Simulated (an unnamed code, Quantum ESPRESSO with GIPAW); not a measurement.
## Rb2LiGaF6: NMR parameters from first principles

Aim: the magnetic shielding tensor of every site in Rb2LiGaF6 and the field gradients at its nuclei.

Method: DFT, PBEsol, plane-wave PAW (pslibrary 1.0.0 recipes), scalar-relativistic, GIPAW; a patched development version of the program, in Quantum ESPRESSO with GIPAW 8.0dev (patched build).

## (1) The starting structure

It takes space group Fm-3m (No. 225, cubic). Conventional cell: a = 8.330 Å, b = 8.330 Å, c = 8.330 Å, α = 90.00°, β = 90.00°, γ = 90.00°. Nearest to Rb lie 12 F at 2.95 Å. Nearest to Ga lie 6 F at 1.93 Å. Nearest to F lie 1 Ga at 1.93 Å and 1 Li at 2.24 Å and 4 Rb at 2.95 Å. Li has 6 F at 2.24 Å nearest. Farther neighbours and most contacts between anions are not listed.

The cell is a computed entry of the Materials Project; it need not be the form that is stable at ambient conditions.

This structure had its atoms relaxed beforehand (DFT, PBEsol, plane-wave PAW, default files (PAW set soft_2), scalar-relativistic, the unnamed code), starting from the database entry, since shieldings follow bond lengths closely.

## (2) Self-consistent run

The shielding is a linear response of the occupied states, which this run provides. It is converged far beyond what an energy needs, since the response uses the wavefunctions themselves. No empty states are asked for: the response is solved without them. The mesh has a spacing of 0.44 Å⁻¹ at most. The PAW files were made with ld1.x from the pslibrary 1.0.0 recipes, with GIPAW reconstruction switched on (the recipe of F slightly mended, as the packaged one fails to give a sound file).

scf.in

```
&control
  calculation = 'scf'
  prefix = 'x'
  outdir = './tmp/'
  pseudo_dir = './'
/
&system
  ibrav = 0
  nat = 10
  ntyp = 4
  ecutwfc = 70
  ecutrho = 420
  nbnd = 38
/
&electrons
  conv_thr = 1.0d-10
  mixing_beta = 0.7
  electron_maxstep = 100
/
ATOMIC_SPECIES
  Rb 85.468 Rb.pbesol-spn-kjpaw_psl.1.0.0-gipaw.UPF
  Ga 69.723 Ga.pbesol-dn-kjpaw_psl.1.0.0-gipaw.UPF
  F 18.998 F.pbesol-n-kjpaw_psl.1.0.0-gipaw.UPF
  Li 6.940 Li.pbesol-sl-kjpaw_psl.1.0.0-gipaw.UPF
CELL_PARAMETERS angstrom
  0.00000000 4.16501900 4.16501900
  4.16501900 0.00000000 4.16501900
  4.16501900 4.16501900 0.00000000
ATOMIC_POSITIONS crystal
  Rb 0.75000000 0.75000000 0.75000000
  Rb 0.25000000 0.25000000 0.25000000
  Ga -0.00000000 -0.00000000 0.00000000
  F 0.76839450 0.23160550 0.23160550
  F 0.76839450 0.23160550 0.76839450
  F 0.23160550 0.76839450 0.23160550
  F 0.76839450 0.76839450 0.23160550
  F 0.23160550 0.76839450 0.76839450
  F 0.23160550 0.23160550 0.76839450
  Li 0.50000000 0.50000000 0.50000000
K_POINTS automatic
  3 3 3 0 0 0
```

On the command line:

```console
$ mpirun -np 4 pw.x -nk 4 -in scf.in > scf.out
```

Log:

```text
[...]
as large as its charge; the limit is 4.5
     Functions over the limit replaced by smooth ones with the moment of the charge, as mend_augmentation asks: 1
     This moves results (see INPUT_PW). Waves and levels in the save fit builds from 8.0dev_s219 on
     using ibrav=0 with symmetry is DISCOURAGED, use correct ibrav instead

     bravais-lattice index     =            0
     lattice parameter (alat)  =      11.1309  a.u.
     unit-cell volume          =     975.1638 (a.u.)^3
     number of atoms/cell      =           10
     number of atomic types    =            4
     number of electrons       =        76.00
     number of Kohn-Sham states=           38
     kinetic-energy cutoff     =      70.0000  Ry
     charge density cutoff     =     420.0000  Ry
     scf convergence threshold =      1.0E-10
     mixing beta               =       0.7000
     number of iterations used =            8  plain     mixing
     Exchange-correlation= SLA-PW-PSX-PSC
                           (   1   4  10   8   0   0   0)
[...]
Rb                9.00    85.46800     Rb( 1.00)
     Ga               13.00    69.72300     Ga( 1.00)
     F                 7.00    18.99800     F ( 1.00)
     Li                3.00     6.94000     Li( 1.00)

     48 Sym. Ops., with inversion, found
[...]
number of k points=     4
[...]
Dense  grid:   141911 G-vectors     FFT dimensions: (  75,  75,  75)

     Smooth grid:    77233 G-vectors     FFT dimensions: (  60,  60,  60)

     Initial potential from superposition of free atoms

     starting charge      75.9483, renormalised to      76.0000
     Starting wfcs are   54 randomized atomic wfcs

     Self-consistent Calculation

     iteration #  1     ecut=    70.00 Ry     beta= 0.70
     Davidson diagonalization with overlap
     ethr =  1.00E-02,  avg # of iterations =  1.0

     total energy              =   -1115.28520935 Ry
     estimated scf accuracy    <       1.12027001 Ry

     iteration #  2     ecut=    70.00 Ry     beta= 0.70
     Davidson diagonalization with overlap
     ethr =  1.47E-03,  avg # of iterations =  5.5

     total energy              =   -1115.73518996 Ry
     estimated scf accuracy    <       1.38762134 Ry

     iteration #  3     ecut=    70.00 Ry     beta= 0.70
     Davidson diagonalization with overlap
     ethr =  1.47E-03,  avg # of iterations =  3.0

     total energy              =   -1115.97271036 Ry
     estimated scf accuracy    <       0.04136253 Ry

[...]
total energy              =   -1115.99326985 Ry
[...]
iteration # 18     ecut=    70.00 Ry     beta= 0.70
     Davidson diagonalization with overlap
     ethr =  1.47E-12,  avg # of iterations =  1.0

     total energy              =   -1115.99326985 Ry
     estimated scf accuracy    <          5.3E-10 Ry

     iteration # 19     ecut=    70.00 Ry     beta= 0.70
     Davidson diagonalization with overlap
     ethr =  6.94E-13,  avg # of iterations =  5.0

     End of self-consistent calculation
     [one-electron energies left out]

!    total energy              =   -1115.99326985 Ry
     total all-electron energy =    -17013.916420 Ry
     estimated scf accuracy    <          2.2E-11 Ry

     The total energy is the sum of the following terms:
     one-electron contribution =    -315.13321830 Ry
     hartree contribution      =     209.10694138 Ry
     xc contribution           =    -137.06613956 Ry
     ewald contribution        =    -342.11927928 Ry
     one-center paw contrib.   =    -530.78157409 Ry

     convergence has been achieved in  19 iterations
[...]
JOB DONE.
```

It took 35 s on 4 MPI ranks of Arm Neoverse V2, shared host; peak memory 1.2 GiB; 2.3 min of CPU time.

It converged in 19 cycles to an estimated accuracy of 2e-11 Ry, on 4 irreducible k-points.

## (3) Magnetic response

The job finds the current that a weak uniform field induces (applied as a long wave, q_gipaw) and the field that this current makes at each nucleus. On atoms with p or d valence electrons much of the paramagnetic part arises close to the nucleus, where the PAW partial waves rebuild the true states. pawproj makes the reconstruction use the PAW data sets' own projectors.

nmr.in

```
&inputgipaw
  job = 'nmr'
  prefix = 'x'
  tmp_dir = './tmp/'
  restart_mode = 'from_scratch'
  verbosity = 'low'
  q_gipaw = 0.01
  spline_ps = .true.
  conv_threshold = 1.0d-14
  use_nmr_macroscopic_shape = .false.
  pawproj(1) = .true.
  pawproj(2) = .true.
  pawproj(3) = .true.
  pawproj(4) = .true.
/
```

On the command line:

```console
$ mpirun -np 4 gipaw.x -in nmr.in > nmr.out
```

Log:

```text
[banner, memory and clock lines left out]
[a note of our patched build left out]

     Parallelizing q-star over 1 images

     IMPORTANT: XC functional enforced from input :
     Exchange-correlation= PBESOL
                           (   1   4  10   8   0   0   0)
     Any further DFT definition will be discarded
     Please, verify this is what you really want

     In Ga.pbesol-dn-kjpaw_psl.1.0.0-gipaw.UPF the largest augmentation function (projectors 3 and 5, L = 1) is 7.7 times
     as large as its charge; the limit is 4.5
     Functions over the limit replaced by smooth ones with the moment of the charge, as in the saved run: 1

[...]
projs nearly linearly dependent: l=0  n1,n2= 1, 2  s=  0.99580793
[...]
alpha_pv=     83.1647 eV

     spline_ps is .false., expect some extrapolation errors

     q-space interpolation up to    84.00 Rydberg

     GIPAW job: nmr
     NMR macroscopic correction: no
[...]
Computing the magnetic susceptibility     isolve=0    ethr=  0.1000E-13
     Starting from scratch
     k-point #    1 of     4      pool #  1    cpu time:       1.7
[...]
End of magnetic susceptibility calculation

     f-sum rule (1st term):
           -61.7799          0.0000          0.0000
             0.0000        -61.7799          0.0000
             0.0000          0.0000        -61.7799

     f-sum rule (2nd term):
            -2.3003          0.0000          0.0000
             0.0000         -2.3003          0.0000
             0.0000          0.0000         -2.3003

     f-sum rule (should be   -64.0717):
           -64.0803          0.0000          0.0000
             0.0000        -64.0803          0.0000
             0.0000          0.0000        -64.0803

[... susceptibilities left out ...]
     Contributions to the NMR chemical shifts: -------------------------------

     Macroscopic shape contribution in ppm:                    0.00
             0.0000          0.0000          0.0000
             0.0000          0.0000          0.0000
             0.0000          0.0000          0.0000

     Core contribution in ppm:

     Atom  1  Rb  pos: (  1.060660  1.060660  1.060660)  core sigma:        3326.77
     Atom  2  Rb  pos: (  0.353553  0.353553  0.353553)  core sigma:        3326.77
     Atom  3  Ga  pos: (  0.000000  0.000000  0.000000)  core sigma:        2361.94
     Atom  4  F   pos: (  0.327540  0.707107  0.707107)  core sigma:         305.83
     Atom  5  F   pos: (  0.707107  1.086674  0.707107)  core sigma:         305.83
     Atom  6  F   pos: (  0.707107  0.327540  0.707107)  core sigma:         305.83
     Atom  7  F   pos: (  0.707107  0.707107  1.086674)  core sigma:         305.83
     Atom  8  F   pos: (  1.086674  0.707107  0.707107)  core sigma:         305.83
     Atom  9  F   pos: (  0.707107  0.707107  0.327540)  core sigma:         305.83
     Atom 10  Li  pos: (  0.707107  0.707107  0.707107)  core sigma:           0.00

     Bare contribution in ppm:

     Atom  1  Rb  pos: (  1.060660  1.060660  1.060660)  bare sigma:         107.33
[...]
Atom  2  Rb  pos: (  0.353553  0.353553  0.353553)  bare sigma:         107.33
[...]
Atom  3  Ga  pos: (  0.000000  0.000000  0.000000)  bare sigma:        -224.91
[...]
Atom  4  F   pos: (  0.327540  0.707107  0.707107)  bare sigma:          85.96
[...]
Atom  5  F   pos: (  0.707107  1.086674  0.707107)  bare sigma:          85.96
[...]
Atom  6  F   pos: (  0.707107  0.327540  0.707107)  bare sigma:          85.96
[...]
Atom  7  F   pos: (  0.707107  0.707107  1.086674)  bare sigma:          85.96
[...]
Atom  8  F   pos: (  1.086674  0.707107  0.707107)  bare sigma:          85.96
[...]
Atom  9  F   pos: (  0.707107  0.707107  0.327540)  bare sigma:          85.96
[...]
Atom 10  Li  pos: (  0.707107  0.707107  0.707107)  bare sigma:          11.41
[...]
Diamagnetic contribution in ppm:

     Atom  1  Rb  pos: (  1.060660  1.060660  1.060660)  dia sigma:         -15.99
[...]
Atom  2  Rb  pos: (  0.353553  0.353553  0.353553)  dia sigma:         -15.99
[...]
Atom  3  Ga  pos: (  0.000000  0.000000  0.000000)  dia sigma:         253.90
[...]
Atom  4  F   pos: (  0.327540  0.707107  0.707107)  dia sigma:          42.95
[...]
Atom  5  F   pos: (  0.707107  1.086674  0.707107)  dia sigma:          42.95
[...]
Atom  6  F   pos: (  0.707107  0.327540  0.707107)  dia sigma:          42.95
[...]
Atom  7  F   pos: (  0.707107  0.707107  1.086674)  dia sigma:          42.95
[...]
Atom  8  F   pos: (  1.086674  0.707107  0.707107)  dia sigma:          42.95
[...]
Atom  9  F   pos: (  0.707107  0.707107  0.327540)  dia sigma:          42.95
[...]
Atom 10  Li  pos: (  0.707107  0.707107  0.707107)  dia sigma:          71.52
[...]
Paramagnetic contribution in ppm:

     Atom  1  Rb  pos: (  1.060660  1.060660  1.060660)  para sigma:       -1027.94
[...]
Atom  2  Rb  pos: (  0.353553  0.353553  0.353553)  para sigma:       -1027.94
[...]
Atom  3  Ga  pos: (  0.000000  0.000000  0.000000)  para sigma:       -1775.64
[...]
Atom  4  F   pos: (  0.327540  0.707107  0.707107)  para sigma:         134.70
[...]
Atom  5  F   pos: (  0.707107  1.086674  0.707107)  para sigma:         134.70
[...]
Atom  6  F   pos: (  0.707107  0.327540  0.707107)  para sigma:         134.70
[...]
Atom  7  F   pos: (  0.707107  0.707107  1.086674)  para sigma:         134.70
[...]
Atom  8  F   pos: (  1.086674  0.707107  0.707107)  para sigma:         134.70
[...]
Atom  9  F   pos: (  0.707107  0.707107  0.327540)  para sigma:         134.70
[...]
Atom 10  Li  pos: (  0.707107  0.707107  0.707107)  para sigma:          -0.87
[...]
Paramagnetic US occ-occ contribution in ppm:

     Atom  1  Rb  pos: (  1.060660  1.060660  1.060660)  para_oo sigma:          -3.24
[...]
Atom  2  Rb  pos: (  0.353553  0.353553  0.353553)  para_oo sigma:          -3.24
[...]
Atom  3  Ga  pos: (  0.000000  0.000000  0.000000)  para_oo sigma:          -6.22
[...]
Atom  4  F   pos: (  0.327540  0.707107  0.707107)  para_oo sigma:           3.05
[...]
Atom  5  F   pos: (  0.707107  1.086674  0.707107)  para_oo sigma:           3.05
[...]
Atom  6  F   pos: (  0.707107  0.327540  0.707107)  para_oo sigma:           3.05
[...]
Atom  7  F   pos: (  0.707107  0.707107  1.086674)  para_oo sigma:           3.05
[...]
Atom  8  F   pos: (  1.086674  0.707107  0.707107)  para_oo sigma:           3.05
[...]
Atom  9  F   pos: (  0.707107  0.707107  0.327540)  para_oo sigma:           3.05
[...]
Atom 10  Li  pos: (  0.707107  0.707107  0.707107)  para_oo sigma:          -0.01
[...]
Paramagnetic US L_R Q_R contribution in ppm:

     Atom  1  Rb  pos: (  1.060660  1.060660  1.060660)  para_lq sigma:         713.22
[...]
Atom  2  Rb  pos: (  0.353553  0.353553  0.353553)  para_lq sigma:         713.22
[...]
Atom  3  Ga  pos: (  0.000000  0.000000  0.000000)  para_lq sigma:        1126.28
[...]
Atom  4  F   pos: (  0.327540  0.707107  0.707107)  para_lq sigma:        -298.55
[...]
Atom  5  F   pos: (  0.707107  1.086674  0.707107)  para_lq sigma:        -298.55
[...]
Atom  6  F   pos: (  0.707107  0.327540  0.707107)  para_lq sigma:        -298.55
[...]
Atom  7  F   pos: (  0.707107  0.707107  1.086674)  para_lq sigma:        -298.55
[...]
Atom  8  F   pos: (  1.086674  0.707107  0.707107)  para_lq sigma:        -298.55
[...]
Atom  9  F   pos: (  0.707107  0.707107  0.327540)  para_lq sigma:        -298.55
[...]
Atom 10  Li  pos: (  0.707107  0.707107  0.707107)  para_lq sigma:          -0.12
[...]
Total NMR chemical shifts in ppm: ---------------------------------------
     (adopting the Simpson convention for anisotropy and asymmetry)-----------

     Atom  1  Rb  pos: (  1.060660  1.060660  1.060660)  Total sigma:        3100.15
          3100.1517         -0.0000         -0.0000
            -0.0000       3100.1517         -0.0000
            -0.0000         -0.0000       3100.1517

     Rb      1    anisotropy:      0.00    eta:    0.0000
[...]
Atom  2  Rb  pos: (  0.353553  0.353553  0.353553)  Total sigma:        3100.15
[... its tensor is left out ...]
     Atom  3  Ga  pos: (  0.000000  0.000000  0.000000)  Total sigma:        1735.35
          1735.3548          0.0000          0.0000
             0.0000       1735.3548          0.0000
             0.0000          0.0000       1735.3548

     Ga      3    anisotropy:      0.00    eta:    0.0000
[...]
Atom  4  F   pos: (  0.327540  0.707107  0.707107)  Total sigma:         273.94
           307.7571         -0.0000          0.0000
             0.0000        257.0368          0.0000
            -0.0000         -0.0000        257.0368

     F       4    anisotropy:     50.72    eta:    0.0000
[...]
Atom  5  F   pos: (  0.707107  1.086674  0.707107)  Total sigma:         273.94
[... its tensor is left out ...]
     Atom  6  F   pos: (  0.707107  0.327540  0.707107)  Total sigma:         273.94
[... its tensor is left out ...]
     Atom  7  F   pos: (  0.707107  0.707107  1.086674)  Total sigma:         273.94
[... its tensor is left out ...]
     Atom  8  F   pos: (  1.086674  0.707107  0.707107)  Total sigma:         273.94
[... its tensor is left out ...]
     Atom  9  F   pos: (  0.707107  0.707107  0.327540)  Total sigma:         273.94
[... its tensor is left out ...]
     Atom 10  Li  pos: (  0.707107  0.707107  0.707107)  Total sigma:          81.94
            81.9381          0.0000          0.0000
             0.0000         81.9381          0.0000
             0.0000          0.0000         81.9381

     Li     10    anisotropy:      0.00    eta:    0.0000
[...]
```

The job ended after 5.5 min (4 MPI ranks; peak memory 0.7 GiB; 22 min of CPU time).

The f-sum rule is met to 0.0086 of 64.1 (0.01 %). Converged shieldings require that this miss be small, but a small miss does not prove them. This build smooths some augmentation functions of the files as it reads them, which, it says, moves results; by how much was not measured here.

From the symmetric part of each tensor, with principal values σ11 ≤ σ22 ≤ σ33: σ_iso is their mean, the span is σ33 − σ11 and the skew 3(σ_iso − σ22)/span. (gipaw.x prints an anisotropy in another convention.)

```tsv
site	atom no.	atoms in cell	σ_iso (ppm)	span (ppm)	skew
Rb	1	2	3100	0	-
Ga	3	1	1735	0	-
F	4	6	273.9	50.7	1.00
Li	10	1	81.94	0.00	-
```

The macroscopic shape term is switched off. For a spherical sample the valence susceptibility of this run would add about 6 ppm to every site, a rough estimate, since the susceptibility converges slowly and lacks part of the PAW terms. Differences within the crystal don't depend on it, but shieldings of different compounds can't be compared to better than a few ppm without it.

Rb, Ga and Li sit on cubic site symmetry, where the tensor must be isotropic. An axis of order three or more runs through F, so two principal values coincide and the skew is ±1. In this run the largest span is that of F (site symmetry 4mm), with principal values 257.0, 257.0 and 307.8 ppm.

The quadrupolar nuclei (7Li, 71Ga and 87Rb) sit on sites where the field gradient vanishes by symmetry, so they have no quadrupolar coupling.

## (4) NMR parameters by site

A shielding is counted from the bare nucleus and a shift from a reference compound, with the opposite sign. A fitted line does better than one reference, as its slope takes up part of the functional's error. For ¹H and ⁷Li, with little paramagnetic shielding, slope and scatter come mostly from geometry, vibration and the shape term.

Reference lines, from the same functional and files: 19F: δ = (90.6 − σ) / 1.258, zero at CFCl3, fitted to 14 measured values, from BaF2, BaLiF3, CdF2, InF3, K3YF6, KF, LiF, MgF2 and NaF and others, with a scatter of 7.1 ppm r.m.s. (CaF2, LaF3 and ScF3 fall off this line, as semilocal functionals put their cations' empty d or f shells too low, and are left out), on σ without the shape term; 7Li: δ = (87.45 − σ), zero at aqueous Li+, fitted to 8 measured values, from Li2CO3, Li2O, Li2S, Li2Si2O5, LiBr, LiCl, LiF and LiPF6, with a scatter of 0.96 ppm r.m.s., with σ taken with the shape term of a sphere (6.4 ppm here). Kinds of site that fitted badly were split off after the misses were seen, so the scatter is that of the points kept.

Covalently bonded atoms count as neighbours within 1.18 times the sum of their radii. Otherwise a cation's neighbours lie within 1.2 times its shortest bond (1.3 for large cations, each anion's radius taken off where they differ), and an anion's are the cations that count it.

```tsv
site	atom no.	atoms in cell	surroundings	bonds (Å)	δ_iso (ppm)
Rb	1	2	RbF12	2.949	-
Ga	3	1	GaF6	1.929	-
F	4	6	bound to GaLiRb4	1.93 to 2.95	-145.8
Li	10	1	LiF6	2.236	-0.93
```

Simulated spectrum, 19F MAS at 60 kHz, 14.1 T (565.1 MHz), lines broadened by 2 ppm; rigid lattice, with dipolar and J couplings left out: a single narrow line at -145.8 ppm.

Simulated spectrum, 7Li fast MAS, 9.4 T (155.6 MHz), lines broadened by 0.5 ppm; rigid lattice, with dipolar and J couplings and satellite transitions left out: a single narrow line at -0.93 ppm.

## (5) Outcome

```
19F shift                         : -145.8 ppm
7Li shift                         : -0.93 ppm
71Ga shielding without shape term : 1735 ppm
87Rb shielding without shape term : 3100 ppm
```

19F has one site (bound to GaLiRb4), with isotropic shift -145.8 ppm. 7Li has one site (LiF6), with isotropic shift -0.93 ppm. No sound run at another cutoff or mesh is at hand, so convergence rests on the f-sum rule and on experience with these files. The scalar-relativistic files are used with non-relativistic response operators, which weighs most on the heavy atoms' own shieldings. This build of gipaw.x prints that it is not audited and that its numbers are no references by themselves. It also reports spline_ps as false although the input sets it; why was not traced.

[Banner, clock, file and message-heading lines were taken out of the pw.x and gipaw.x logs.]

[Logs are printed without paths, hosts, clocks, repeated set-up lines and the standing remarks that a program may print on its own settings, such as how far it seeks lower states.]

[Hosts, paths, dates, database ids (printed as entryN), source tags and the programs' standing remarks are cut or masked in the printed files.]

[Where no reference line passes its bar on scatter, no shift is given, so a measured shift of this compound may stand uncompared.]
